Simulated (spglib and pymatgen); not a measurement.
Space group P4/mbm (No. 127); a = 9.537 Å, b = 9.537 Å, c = 2.957 Å, α = 90.00°, β = 90.00°, γ = 90.00°

```json
[
 {"atom": "Mg", "site": "4g", "symmetry": "m.2m", "x": "0.3238", "y": "0.1762", "z": "0.0000"},
 {"atom": "Ti", "site": "2a", "symmetry": "4/m..", "x": "0.0000", "y": "0.0000", "z": "0.0000"},
 {"atom": "B", "site": "4g", "symmetry": "m.2m", "x": "0.1238", "y": "0.3762", "z": "0.0000"},
 {"atom": "Ir", "site": "2c", "symmetry": "m.mm", "x": "0.0000", "y": "0.5000", "z": "0.5000"},
 {"atom": "Ir", "site": "8j", "symmetry": "m..", "x": "0.0720", "y": "0.2157", "z": "0.5000"}
]
```

In the conventional cell, repeated periodically, the Ti atom at (0.0000, 0.0000, 0.0000) of the first cell is removed; no atom relaxes.

Question: Which space group has the crystal after this change?

Answer: Tetragonal, point group 4/m (order 8, from 16), Pearson symbol tP19. Geometry alone; nothing is said of energy. Sites in one of the equivalent settings:

Space group P4/m (No. 83); a = 9.537 Å, b = 9.537 Å, c = 2.957 Å, α = 90.00°, β = 90.00°, γ = 90.00°

| atom | site | symmetry | x | y | z |
|---|---|---|---|---|---|
| Mg | 4j | m.. | 0.3238 | 0.1762 | 0.0000 |
| Ti | 1c | 4/m.. | 0.5000 | 0.5000 | 0.0000 |
| B | 4j | m.. | 0.1238 | 0.3762 | 0.0000 |
| Ir | 2f | 2/m.. | 0.0000 | 0.5000 | 0.5000 |
| Ir | 4k | m.. | 0.2843 | 0.4280 | 0.5000 |
| Ir | 4k | m.. | 0.0720 | 0.2157 | 0.5000 |

The structure is the DFT-relaxed one (GGA, GGA+U or r2SCAN) of Materials Project entry mp-1188988. Analysis: spglib and pymatgen, 0.01 Å.
